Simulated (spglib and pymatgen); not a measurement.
**LaTeCl: a form to analyse**

```
CELL_PARAMETERS angstrom
      8.00043     0.00000     0.00000
      0.00000     4.53795     0.00000
      0.00000     0.00000     9.46709
ATOMIC_POSITIONS crystal
  La 0.23781 0.25000 0.63123
  La 0.76219 0.75000 0.36877
  La 0.26219 0.75000 0.13123
  La 0.73781 0.25000 0.86877
  Te 0.46215 0.25000 0.33147
  Te 0.53785 0.75000 0.66853
  Te 0.03785 0.75000 0.83147
  Te 0.96215 0.25000 0.16853
  Cl 0.86521 0.25000 0.55931
  Cl 0.13479 0.75000 0.44069
  Cl 0.63479 0.75000 0.05931
  Cl 0.36521 0.25000 0.94069
```

**Question.** Give the reciprocal lattice vectors (with 2π) and the volume of the Brillouin zone.

**Answer.** rows in 1/Å:
```
0.7854  0.0000  0.0000
0.0000  1.3846  0.0000
0.0000  0.0000  0.6637
```

Zone volume 0.7217 Å⁻³.

**Question.** Reduce the Γ-centred 4×8×4 Monkhorst–Pack mesh by symmetry and time reversal: how many points are left?

**Answer.** 45 of 128.

The structure is the DFT-relaxed one (GGA, GGA+U or r2SCAN) of Materials Project entry mp-1103189. (spglib and pymatgen; tolerance 0.01 Å.)
